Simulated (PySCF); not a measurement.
Gas-phase reaction: B3O3H3 + 6 H = B(OH)3 + B2H6

Energies from PySCF, thermal terms from the rigid-rotor harmonic-oscillator model, ideal gas at 1 bar. † marks an energy on the PBE0/def2-TZVP geometry and frequencies; other levels use their own. MP2 freezes the core. Open shells (unrestricted): H (multiplicity 2); the rest are closed-shell singlets. MP2 isn't extrapolated to the basis-set limit.

```tsv
level	ΔH°(298 K), kJ
MP2/def2-SVP†	-941
MP2/def2-TZVPP†	…
PBE/def2-SVP	…
PBE0/def2-SVP†	-1037
ωB97X-V/def2-TZVP†	-1086
```

### Question
Fill in the missing entries.

### Answer

- MP2/def2-TZVPP†, ΔH°(298 K), kJ: -1034
- PBE/def2-SVP, ΔH°(298 K), kJ: -1034
